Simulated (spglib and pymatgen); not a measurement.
# LiY(WO4)2 structure problem

This cell was written in a non-standard basis with a shifted origin.

```xyz
24
Lattice="0.0000 -5.9423 0.0000 -5.0995 5.9423 0.0000 9.5467 0.0000 -10.1026" Properties=species:S:1:pos:R:3 pbc="T T T"
Li     1.2298    -1.5362    -1.3186
Li     3.4534     1.4489    -6.3699
O     -0.4524    -2.2127    -0.1591
O     -2.1876     3.7297    -2.4781
O      4.3040    -2.2534    -4.9359
O      5.1355     2.1253    -7.5294
O      0.3792     2.1660    -2.7526
O      2.2981     0.4546    -7.7675
O      2.0101    -0.7058    -4.8215
O      2.6028     3.6889    -7.8039
O      2.6730    -5.3239    -2.8670
O      6.8322    -0.5420   -10.0236
O      4.6087    -5.4877    -4.9723
O      6.5275     2.1660    -9.9873
O      4.8966    -0.7058    -7.9183
O      4.2337     0.6185    -9.8728
O      1.7712     2.1253    -5.2104
O      0.0745    -0.5420    -2.7162
W      8.3750    -1.0725    -9.0269
W      5.8548     0.9851    -8.7642
W      1.0519     0.9851    -3.9756
W     -1.4683     4.8699    -3.7129
Y     -1.3200     1.8668    -1.3186
Y      6.0031    -1.9542    -6.3699
```

Determine the space group and list the independent atoms.

Monoclinic, point group 2/m, Pearson symbol mP24; the primitive cell holds 24 atoms. Sites, in one of the equivalent choices of origin:

Space group P2/c (No. 13); a = 5.0995 Å, b = 5.9423 Å, c = 11.0381 Å, α = 90.00°, β = 113.76°, γ = 90.00°

| atom | site | symmetry | x | y | z |
|---|---|---|---|---|---|
| Li | 2f | 2 | 0.5000 | 0.2512 | 0.2500 |
| Y | 2e | 2 | 0.0000 | 0.6785 | 0.2500 |
| W | 4g | 1 | 0.2358 | 0.1731 | 0.4870 |
| O | 4g | 1 | 0.2094 | 0.6281 | 0.1081 |
| O | 4g | 1 | 0.2702 | 0.3650 | 0.3648 |
| O | 4g | 1 | 0.1528 | 0.0839 | 0.1117 |
| O | 4g | 1 | 0.6493 | 0.1114 | 0.5967 |

Structure: Materials Project mp-1191085, relaxed with DFT. By spglib and pymatgen, symprec 0.01 Å.
